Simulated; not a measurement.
System: GeH (chair monolayer).

The cell holds 4 atoms: 2 Ge and 2 H. Its edges and angles: a = 4.043 Å, b = 4.043 Å, c = 30.900 Å, α = 90.0°, β = 90.0°, γ = 120.0°. Vacuum lies along c.

```xyz
4
Lattice="4.0432 0.0000 0.0000 -2.0216 3.5015 0.0000 0.0000 0.0000 30.9000" Properties=species:S:1:pos:R:3
Ge    0.0000    2.3343   15.8207
Ge    2.0216    1.1672   15.0793
H     0.0000    2.3343   17.3703
H     2.0216    1.1672   13.5297
```

The structure was relaxed with PBE-D3(BJ). The runs that relaxed it are not among those shown.

Gaps computed with an electronic-structure code without a self-energy: PBE 1.10 eV and HSE06 1.98 eV.

Question: What gap should G0W0 on PBE give (3×3×1 mesh, 351 empty bands, screening to 50 eV, PAW set soft_1 files)?

About 1.77 eV: on its mesh the run moves the gap from 1.08 eV by +0.69 eV. Among the scalar-relativistic levels given, HSE06 is nearest (+0.21 eV). Bands and cutoff are finite, so the gap is not at the basis limit. The miss can reach some tenths of an eV and take either sign; the mesh is an error of its own. The mesh in the plane is coarse for a sheet; gap and any exciton binding can still move on denser ones. The many-body steps are scalar-relativistic: spin-orbit coupling is not in them.

Wall times in the study that this comes from, which may hold more runs than are used here (GeH, 4 atoms, cutoff 420 eV), all on 4 threads of AMD EPYC 9R45 (Zen 5), shared host:

| run | level | k-mesh | empty bands | screening cutoff | frequencies | wall time |
| --- | --- | --- | --- | --- | --- | --- |
| SCF and bands | PBE | 6×6×1 | – | – | – | 1.2 s |
| G0W0 | PBE | 3×3×1 | 351 | 50 eV | contour deformation | 6.4 s |
| SCF and bands | HSE06 | 3×3×1 | – | – | – | 9.5 s |

[Paths, hosts, dates, memory and timing lines, banners, echoed tables and standing remarks are left out of the program output.]

[Logs are printed without paths, hosts, clocks, repeated set-up lines and the standing remarks that a program may print on its own settings, such as how far it seeks lower states.]

[Runs of the session that timed out or met a known fault of the program may be left out.]

[Cells called generated may have been cut or substituted from an entry of the Crystallography Open Database or the Materials Project.]

[Hosts, paths, dates, database ids (printed as entryN), source tags and the programs' standing remarks are cut or masked in the printed files.]
